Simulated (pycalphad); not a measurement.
Computed with pycalphad from the COST 507 light-alloy database (1999), at 1 atm. No gas phase is included, though pure Zn would boil below 1450 K. The data set is of 1999 and partly superseded. Diffusion is slow at the low end, where real alloys seldom reach equilibrium.

**Cu-2.73Zn (at.%): equilibrium cooling sequence**

```tsv
T (K)	phases above	phases below
1348.2	liquid	fcc + liquid
1344.4	fcc + liquid	fcc
```

Changes were sought between steps of 40 K, so a narrower field can be missed.
